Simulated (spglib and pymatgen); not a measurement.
YbAg: one structure

```
CELL_PARAMETERS angstrom
      7.50634     0.00000     0.00000
      0.00000     4.66678     0.00000
      0.00000     0.00000     5.96638
ATOMIC_POSITIONS crystal
  Yb 0.81880 0.75000 0.86222
  Yb 0.18120 0.25000 0.13778
  Yb 0.68120 0.25000 0.36222
  Yb 0.31880 0.75000 0.63778
  Ag 0.53784 0.25000 0.86030
  Ag 0.46216 0.75000 0.13970
  Ag 0.96216 0.75000 0.36030
  Ag 0.03784 0.25000 0.63970
```

Convert this structure to an XYZ file.


```xyz
8
Lattice="7.5063 0.0000 0.0000 0.0000 4.6668 0.0000 0.0000 0.0000 5.9664" Properties=species:S:1:pos:R:3 pbc="T T T"
Yb     6.1462     3.5001     5.1443
Yb     1.3601     1.1667     0.8220
Yb     5.1133     1.1667     2.1611
Yb     2.3930     3.5001     3.8052
Ag     4.0372     1.1667     5.1329
Ag     3.4691     3.5001     0.8335
Ag     7.2223     3.5001     2.1497
Ag     0.2840     1.1667     3.8167
```

Coordinates from mp-568629 of the Materials Project (computed, not measured). (spglib and pymatgen; tolerance 0.01 Å.)
